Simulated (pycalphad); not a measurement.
All values are pycalphad results on the COST 507 light-alloy database (1999) (1 atm), not direct measurements. The database dates from 1999; later assessments differ in places, in temperatures and in the compounds included. Phase fractions are per mole of atoms. Kinetics are ignored, which matters at the lower temperatures.

Task: Give the equilibrium state of W-4.406Al (wt.%) at 777 °C.

Result: 
```
T = 1050.00 K, P = 101325 Pa, N = 1 mol of atoms
G = -51049 J/mol, H = 17208 J/mol, S = 65.01 J/(mol K)  (SER reference)
chemical potentials (J/mol): W -49260, Al -56744
phase             fraction       x(W)      x(Al)
BCC_A2              0.7831     0.9164     0.0836
AL4W                0.2169     0.2000     0.8000
```

Task: Give the equilibrium state of W-4.406Al (wt.%) at 1877 °C.

Result: 
```
T = 2150.00 K, P = 101325 Pa, N = 1 mol of atoms
G = -137023 J/mol, H = 55232 J/mol, S = 89.42 J/(mol K)  (SER reference)
chemical potentials (J/mol): W -134014, Al -146604
phase             fraction       x(W)      x(Al)
BCC_A2              0.7539     0.9216     0.0784
LIQUID              0.2461     0.2688     0.7312
```

Database names, with the compositions (at.%) that they take in these runs: AL4W: Al 80 W 20. BCC_A2 is bcc.
